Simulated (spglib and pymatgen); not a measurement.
Space group Pnma (No. 62); a = 7.334 Å, b = 7.070 Å, c = 5.561 Å, α = 90.00°, β = 90.00°, γ = 90.00°

| atom | site | symmetry | x | y | z |
|---|---|---|---|---|---|
| Ho | 4c | .m. | 0.0289 | 0.2500 | 0.6463 |
| Ge | 4c | .m. | 0.3797 | 0.2500 | 0.3554 |
| Pd | 8d | 1 | 0.1823 | 0.0514 | 0.0871 |

List all atoms of the conventional cell.

16 atoms, in fractional coordinates:

```tsv
atom	x	y	z
Ho	0.0289	0.2500	0.6463
Ho	0.4711	0.7500	0.1463
Ho	0.5289	0.2500	0.8537
Ho	0.9711	0.7500	0.3537
Ge	0.1203	0.7500	0.8554
Ge	0.3797	0.2500	0.3554
Ge	0.6203	0.7500	0.6446
Ge	0.8797	0.2500	0.1446
Pd	0.1823	0.0514	0.0871
Pd	0.1823	0.4486	0.0871
Pd	0.3177	0.5514	0.5871
Pd	0.3177	0.9486	0.5871
Pd	0.6823	0.0514	0.4129
Pd	0.6823	0.4486	0.4129
Pd	0.8177	0.5514	0.9129
Pd	0.8177	0.9486	0.9129
```

Structure: Materials Project mp-1189077, relaxed with DFT. (spglib and pymatgen; tolerance 0.01 Å.)
